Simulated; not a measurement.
Species: H₅BSi₂, SMILES `[SiH2]=B[SiH3]` (charge 0, multiplicity 1), formula H5BSi2.

Problem. How many basis functions does frozen-core CCSD(T)/cc-pVQZ // PBE-D3(BJ)/def2-TZVP use, how many core orbitals are frozen, and how many electrons are correlated?

Solution. 323 basis functions and 11 frozen orbitals, which leaves 16 correlated electrons. Core time is of the order of minutes.
